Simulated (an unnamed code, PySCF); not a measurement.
Reaction (SMILES): Br[Si](Br)(Br)Br -> Br[Si](Br)Br + Br atom (the Br-Si bond at the site shown breaks; other sites are not compared here)
Each molecule is optimised on its own at B3LYP-D3(BJ)/def2-TZVP (unnamed code). Frequencies are from the unnamed code or PySCF.

Wanted: bond dissociation energy (enthalpy at 298 K, with B3LYP-D3(BJ) rigid-rotor harmonic-oscillator terms), in eV. Correlated levels leave the core frozen unless marked. UHF or UKS for open shells. No spin-orbit coupling. Frozen are the shells of the preceding noble gas and the d and f shells that filled before the atom's block. No relativistic terms. CBS(X,Y): correlation extrapolated as X^-3; Hartree-Fock from the larger set.

| level | program | bond dissociation energy (eV) |
|---|---|---|
| HF/def2-QZVPPD | unnamed code | 2.75 |
| PBE-D3(BJ)/def2-TZVPD | unnamed code + dftd3 | 3.83 |
| revPBE-D3(BJ)/def2-TZVPD | unnamed code + dftd3 | 3.71 |
| PBE0-D4/def2-TZVP | unnamed code + dftd4 | 3.89 |
| PBE0/def2-TZVPD | unnamed code | 3.79 |
| PBE0/def2-QZVPP | unnamed code | 3.78 |
| BHLYP-D4/def2-TZVPD | unnamed code + dftd4 | 3.74 |

Predict the CCSD(T)/CBS(def2-TZVPPD,def2-QZVPPD) result (unnamed code).

4.00 eV, so BHLYP-D4/def2-TZVPD differs from it by -0.26 eV.
